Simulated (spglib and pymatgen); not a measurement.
Space group Cmc2₁ (No. 36); a = 3.854 Å, b = 10.163 Å, c = 10.261 Å, α = 90.00°, β = 90.00°, γ = 90.00°

```csv
atom,site,symmetry,x,y,z
Sc,4a,m..,0.0000,0.3628,0.4367
Sc,4a,m..,0.0000,0.6941,0.2494
Ti,4a,m..,0.0000,0.3663,0.0593
O,4a,m..,0.0000,0.5540,0.3915
O,4a,m..,0.0000,0.1851,0.5697
O,4a,m..,0.0000,0.2715,0.2413
O,4a,m..,0.0000,0.1996,0.9329
O,4a,m..,0.0000,0.5371,0.1191
```

All Sc atoms are moved by 0.15 Å along [100], the rest is kept.

### Question
Which space group has the crystal after this change?

### Answer
Monoclinic, point group m (order 2, from 4), Pearson symbol mS32. Sites in one of the equivalent settings:

Space group Cc (No. 9); a = 3.8544 Å, b = 10.1626 Å, c = 10.2611 Å, α = β = γ = 90.00°

```csv
atom,site,symmetry,x,y,z
Sc,4a,1,0.0389,0.3628,0.4367
Sc,4a,1,0.0389,0.6941,0.2494
Ti,4a,1,0.0000,0.3663,0.0593
O,4a,1,0.0000,0.5540,0.3915
O,4a,1,0.0000,0.1851,0.5697
O,4a,1,0.0000,0.2715,0.2413
O,4a,1,0.0000,0.1996,0.9329
O,4a,1,0.0000,0.5371,0.1191
```

Structure: Materials Project mp-753401, relaxed with DFT. Worked out with spglib and pymatgen to 0.01 Å.
